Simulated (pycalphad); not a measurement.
Computed with pycalphad from the COST 507 light-alloy database (1999), at 1 atm. The data set is of 1999 and partly superseded.

### Question
How does the equilibrium phase assembly of Li-1.727Al (wt.%) change on cooling from 327 °C to 27 °C?

### Answer
| T (°C) | phases above | phases below |
|---|---|---|
| 178.1 | liquid | bcc + liquid |
| 174.7 | bcc + liquid | AL4LI9 + bcc |
Changes were sought between steps of 10 K, so a narrower field can be missed.

Database names, with the compositions (at.%) that they take in these runs: AL4LI9: Li 69 Al 31.
